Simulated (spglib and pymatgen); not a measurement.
```
CELL_PARAMETERS angstrom
     -2.14256     2.14256    18.36582
      2.14256    -2.14256    18.36582
      2.14256     2.14256   -18.36582
ATOMIC_POSITIONS crystal
  Pr 0.17254 0.67254 0.50000
  Pr 0.42254 0.42254 0.00000
  Pr 0.57746 0.57746 0.00000
  Pr 0.32746 0.82746 0.50000
  Mg 0.49999 0.99999 0.50000
  Mg 0.74999 0.74999 0.00000
  Mg 0.25001 0.25001 0.00000
  Mg 0.00001 0.50001 0.50000
  Si 0.70217 0.20217 0.50000
  Si 0.95217 0.95217 0.00000
  Si 0.04783 0.04783 0.00000
  Si 0.79783 0.29783 0.50000
  Si 0.86073 0.36073 0.50000
  Si 0.11073 0.11073 0.00000
  Si 0.88927 0.88927 0.00000
  Si 0.63927 0.13927 0.50000
```

Q: Convert this structure to an XYZ file.

A: 
```xyz
16
Lattice="-2.1426 2.1426 18.3658 2.1426 -2.1426 18.3658 2.1426 2.1426 -18.3658" Properties=species:S:1:pos:R:3 pbc="T T T"
Pr     2.1426     0.0000     6.3377
Pr     0.0000     0.0000    15.5206
Pr     0.0000     0.0000    21.2110
Pr     2.1426     0.0000    12.0281
Mg     2.1426     0.0000    18.3654
Mg     0.0000     0.0000    27.5484
Mg     0.0000     0.0000     9.1833
Mg     2.1426     0.0000     0.0004
Si     0.0000     2.1426     7.4260
Si     0.0000     0.0000    34.9748
Si     0.0000     0.0000     1.7569
Si     0.0000     2.1426    10.9398
Si     0.0000     2.1426    13.2502
Si     0.0000     0.0000     4.0673
Si     0.0000     0.0000    32.6643
Si     0.0000     2.1426     5.1156
```

Structure: Materials Project mp-569384, relaxed with DFT. By spglib and pymatgen, symprec 0.01 Å.
